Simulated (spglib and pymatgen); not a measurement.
Space group R3m, hexagonal axes (No. 160); a = 3.650 Å, b = 3.650 Å, c = 22.115 Å, α = 90.00°, β = 90.00°, γ = 120.00°

```tsv
atom	site	symmetry	x	y	z
K	3a	3m	0.0000	0.0000	0.8183
Ti	3a	3m	0.0000	0.0000	0.9868
S	3a	3m	0.0000	0.0000	0.3822
S	3a	3m	0.0000	0.0000	0.5907
```

Problem. Generate every atomic position in the conventional cell.

Solution. 12 atoms, in fractional coordinates:

| atom | x | y | z |
|---|---|---|---|
| K | 0.0000 | 0.0000 | 0.8183 |
| K | 0.3333 | 0.6667 | 0.4850 |
| K | 0.6667 | 0.3333 | 0.1516 |
| Ti | 0.0000 | 0.0000 | 0.9868 |
| Ti | 0.3333 | 0.6667 | 0.6535 |
| Ti | 0.6667 | 0.3333 | 0.3201 |
| S | 0.0000 | 0.0000 | 0.3822 |
| S | 0.3333 | 0.6667 | 0.0489 |
| S | 0.6667 | 0.3333 | 0.7155 |
| S | 0.0000 | 0.0000 | 0.5907 |
| S | 0.3333 | 0.6667 | 0.2574 |
| S | 0.6667 | 0.3333 | 0.9240 |

Structure: Materials Project mp-1018072, relaxed with DFT. (spglib and pymatgen; tolerance 0.01 Å.)
